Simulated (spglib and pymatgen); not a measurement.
This cell was written in a non-standard basis with a shifted origin.

```yaml
crystal:
  lattice:
    - [21.20235, 4.00143, 0.00000]
    - [21.20235, 4.00143, 4.03531]
    - [0.00000, -4.00143, 4.03531]
  atoms:
    - { symbol: Ag, position: [0.76131, 0.02432, 0.75057] }
    - { symbol: Ag, position: [0.80475, 0.48088, 0.25057] }
    - { symbol: Ag, position: [0.76127, 0.02434, 0.25055] }
    - { symbol: Ag, position: [0.80471, 0.48090, 0.75055] }
    - { symbol: As, position: [0.48435, 0.89133, 0.84062] }
    - { symbol: As, position: [0.08167, 0.61389, 0.66050] }
    - { symbol: As, position: [0.33390, 0.70339, 0.50223] }
    - { symbol: As, position: [0.32722, 0.20673, 0.49889] }
    - { symbol: As, position: [0.23212, 0.80183, 0.99889] }
    - { symbol: As, position: [0.12411, 0.07145, 0.16050] }
    - { symbol: As, position: [0.23880, 0.29849, 0.00223] }
    - { symbol: As, position: [0.44191, 0.43377, 0.34062] }
    - { symbol: Sm, position: [0.03165, 0.11832, 0.61491] }
    - { symbol: Sm, position: [0.99177, 0.65820, 0.11491] }
    - { symbol: Sm, position: [0.53437, 0.38690, 0.88621] }
    - { symbol: Sm, position: [0.57425, 0.84702, 0.38621] }
```

Q: Determine the space group and list the independent atoms.

A: Orthorhombic, point group mmm, Pearson symbol oP16; the primitive cell holds 16 atoms. Sites, in one of the equivalent choices of origin:

Space group Pnma (No. 62); a = 21.202 Å, b = 4.001 Å, c = 4.035 Å, α = 90.00°, β = 90.00°, γ = 90.00°

| atom | site | symmetry | x | y | z |
|---|---|---|---|---|---|
| Sm | 4c | .m. | 0.1143 | 0.7500 | 0.2301 |
| Ag | 4c | .m. | 0.2500 | 0.2500 | 0.2283 |
| As | 4c | .m. | 0.1599 | 0.2500 | 0.7288 |
| As | 4c | .m. | 0.4983 | 0.2500 | 0.2025 |

Structure: Materials Project mp-867175, relaxed with DFT. Worked out with spglib and pymatgen to 0.01 Å.
